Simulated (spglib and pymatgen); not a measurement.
Space group P6₃/m (No. 176); a = b = 10.839 Å, c = 3.672 Å, α = β = 90.00°, γ = 120.00°

| atom | site | symmetry | x | y | z |
|---|---|---|---|---|---|
| Nb | 6h | m.. | 0.4883 | 0.1008 | 0.2500 |
| Te | 2c | -6.. | 0.3333 | 0.6667 | 0.2500 |
| Te | 6h | m.. | 0.3381 | 0.2740 | 0.2500 |

In the conventional cell, repeated periodically, the Nb atom at (0.4883, 0.1008, 0.2500) of the first cell is removed; no atom relaxes.

Task: What space group results, and how do the sites split?

Result: Monoclinic, point group m (order 2, from 12), Pearson symbol mP13. Sites in one of the equivalent settings:

Space group Pm (No. 6); a = 10.8387 Å, b = 3.6722 Å, c = 10.8387 Å, α = 90.00°, β = 120.00°, γ = 90.00°

```csv
atom,site,symmetry,x,y,z
Nb,1a,m,0.5117,0.0000,0.8992
Nb,1a,m,0.3875,0.0000,0.4883
Nb,1b,m,0.6125,0.5000,0.5117
Nb,1b,m,0.8992,0.5000,0.3875
Nb,1a,m,0.1008,0.0000,0.6125
Te,1a,m,0.6667,0.0000,0.3333
Te,1b,m,0.3333,0.5000,0.6667
Te,1b,m,0.3381,0.5000,0.2740
Te,1a,m,0.6619,0.0000,0.7260
Te,1a,m,0.0640,0.0000,0.3381
Te,1b,m,0.9360,0.5000,0.6619
Te,1b,m,0.7260,0.5000,0.0640
Te,1a,m,0.2740,0.0000,0.9360
```

Structure: Materials Project mp-7564, relaxed with DFT. Analysis: spglib and pymatgen, 0.01 Å.
